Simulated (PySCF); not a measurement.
Gas-phase reaction: 3 Ga(CH₃)₃ + 3 C₂H₂ (acetylene) = 3 GaH + 5 C₃H₆ (propylene)

Energies from PySCF, thermal terms from the rigid-rotor harmonic-oscillator model, ideal gas at 1 bar. † marks an energy on the PBE0/def2-TZVP geometry and frequencies. MP2 freezes the core. All species are closed-shell singlets. B3LYP is the form with VWN-RPA correlation. Ga: all electrons, no relativistic terms. GaH: computed as isolated molecules; such fragments, hydroxides, amides, oligomers or adducts are transient or little studied in the gas. MP2 isn't extrapolated to the basis-set limit.

PBE/def2-TZVP† gives ΔH°(298 K) = 40 kJ.

Q: What do PBE0/def2-QZVP†, B3LYP/def2-TZVP†, MP2/def2-TZVPP† give?

A: PBE0/def2-QZVP†: 59 kJ; B3LYP/def2-TZVP†: -1 kJ; MP2/def2-TZVPP†: 247 kJ. For scale, ΔH°(298 K) is 40 kJ at this level, 81 kJ at ωB97M-V/def2-TZVP†, and runs from -89 to 247 kJ over the 18 levels computed.
